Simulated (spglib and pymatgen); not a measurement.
Simulated powder pattern, Cu Kα1, λ = 1.54056 Å (kinematic, ideal powder, no thermal factors, no anomalous dispersion; the 14 strongest lines at most, above 1 %, up to 2θ = 90°):

| 2θ (°) | I/Imax (%) |
|---|---|
| 37.38 | 100 |
| 40.68 | 76 |
| 41.74 | 52 |
| 47.66 | 26 |
| 49.49 | 20 |
| 52.13 | 21 |
| 58.09 | 8.1 |
| 64.41 | 12 |
| 68.90 | 20 |
| 73.29 | 13 |
| 77.62 | 23 |
| 81.81 | 5.4 |
| 81.84 | 4.2 |
| 88.71 | 6.7 |

### Question
Which structure gives this pattern?
A) TiP2, Pnma (No. 62), a = 6.1703 Å, b = 3.3486 Å, c = 8.2651 Å, α = β = γ = 90.00°
B) Ti2P, P-62m (No. 189), a = b = 6.6050 Å, c = 3.5064 Å, α = β = 90.00°, γ = 120.00°
C) TiAl, P4/mmm (No. 123), a = b = 2.8108 Å, c = 4.0664 Å, α = β = γ = 90.00°
D) AlP, F-43m (No. 216), a = b = c = 5.4730 Å, α = β = γ = 90.00°

### Answer
B, Ti2P, P-62m (No. 189), a = b = 6.6050 Å, c = 3.5064 Å, α = β = 90.00°, γ = 120.00°

Other candidates: AlP, DFT-relaxed, Materials Project mp-1550; TiAl, DFT-relaxed, Materials Project mp-1953; TiP2, DFT-relaxed, Materials Project mp-20327.

Structure: Materials Project mp-30218, relaxed with DFT. (spglib and pymatgen; tolerance 0.01 Å.)
